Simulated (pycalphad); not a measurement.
Computed with pycalphad from the COST 507 light-alloy database (1999), at 1 atm. The data set is of 1999 and partly superseded. Phase fractions are per mole of atoms.

Task: Give the equilibrium state of Mn-0.1969Al (wt.%) at 970 K.

Result: CBCC_A12, fraction 0.544, with 0.14 Al wt.%; CUB_A13, fraction 0.456, with 0.27 Al wt.%.

CBCC_A12 is α-Mn; CUB_A13 is β-Mn.
